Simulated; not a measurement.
Consider the energy of the reaction as written. Reaction: 2 Sc (hcp) + 1/2 N2 (gas) + O2 (gas) → cell A. The sign is products less reactants.

Cell A: a stack of composition Sc2NO2 on the in-plane vectors of Sc (hcp, P6₃/mmc) (0001), but not a cut of that crystal, 5 atoms, hexagonal cell of 3.32 Å (9.5 Å²), symmetry P-3m1 within 0.02 Å, 4.3 Å thick under 16 Å of vacuum, so it may be strained; planes from bottom to top: O | Sc | N | Sc | O; foreign atoms: N bound to 6 Sc at 2.38 Å; two times O bound to 3 Sc at 2.05 Å; a model cell; partly filled levels (a metallic host or states in the gap) with PBE; spin state with PBE: run without spin, k-point mesh 16×16×1.
```
Sc2NO2
1.0
    3.31775     0.00000     0.00000
    1.65887     2.87325     0.00000
    0.00000     0.00000    20.31935
N Sc O
1 2 2
Direct
  0.00000   0.00000   0.50000
  0.33333   0.33333   0.56934
  0.66667   0.66667   0.43066
  0.66667   0.66667   0.60586
  0.33333   0.33333   0.39414
```

Reference: Sc (hcp, P6₃/mmc), 2 atoms in the cell, the relaxed perfect crystal repeated, atoms not moved again, k-point mesh 16×16×9 on the run's own vectors.

Reference: an isolated N2 molecule (singlet) in a box of 11 × 11 × 13 Å.

Reference: an isolated O2 molecule (triplet) in a box of 11 × 11 × 13 Å.

Computed with an electronic-structure code (plane waves, PAW), the program's default PAW set, cutoff 420 eV, 500 eV for r2SCAN. The structures are at rest with PBE, within the held lattices; other levels are single points on them. Neutral cells; Fermi-Dirac smearing of at most 0.10 eV in the solids, energies taken to zero width. The lattices are those relaxed with PBE or held as stated, so at other levels the solids can be strained, which adds to the spread. A dispersion term (D3(BJ), or D4 for r2SCAN) was computed beside these levels and is taken off wherever the name lacks it. Nuclei at rest; no vibrational terms. No structure search was made; lower ones may exist. Values are for these cell sizes. Cell A has symmetry P-3m1 within 0.02 Å and got no random move, so less symmetric positions, which may lie lower, weren't tried.

### Question
What value does r2SCAN give?

### Answer
-12.76 eV, for 2 Sc (hcp) + 1/2 N2 (gas) + O2 (gas) → cell A.

### Question
List the value at the remaining levels and say how far they part.

### Answer
```csv
Level,value (eV),less r2SCAN
PBE,-11.68,1.08
```

The levels shown span 1.08 eV, from r2SCAN (-12.76) to PBE (-11.68).

The program is a quantum-chemistry and plane-wave code.
